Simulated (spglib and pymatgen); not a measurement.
Er2Pd2Pb in P4/mbm

```cif
data_Er4Pb2Pd4
_chemical_formula_sum 'Er4 Pd4 Pb2'
_space_group_name_H-M_alt 'P4/mbm'
_space_group_IT_number 127
_space_group_name_Hall '-P 4 2ab'
_cell_length_a 7.78571
_cell_length_b 7.78571
_cell_length_c 3.59184
_cell_angle_alpha 90.000
_cell_angle_beta 90.000
_cell_angle_gamma 90.000
loop_
_atom_site_label
_atom_site_type_symbol
_atom_site_symmetry_multiplicity
_atom_site_Wyckoff_symbol
_atom_site_fract_x
_atom_site_fract_y
_atom_site_fract_z
_atom_site_occupancy
Er1 Er 4 h 0.32934 0.17066 0.50000 1
Pd1 Pd 4 g 0.12560 0.37440 0.00000 1
Pb1 Pb 2 a 0.00000 0.00000 0.00000 1
```

Question: Decompose the zone-centre vibrations into irreducible representations and say which are IR or Raman active.

Answer: Point group 4/mmm, 10 atoms in the primitive cell, 30 modes. Γ = 2A1g + 2A2g + 2B1g + 2B2g + 2Eg + A1u + 3A2u + 2B1u + 6Eu. Acoustic: A2u + Eu. IR active: 2A2u + 5Eu. Raman active: 2A1g + 2B1g + 2B2g + 2Eg. Silent: 2A2g + A1u + 2B1u. (Labels as in phonopy's character tables, standard setting.)

Coordinates from mp-31090 of the Materials Project (computed, not measured). Analysis: spglib and pymatgen, 0.01 Å.
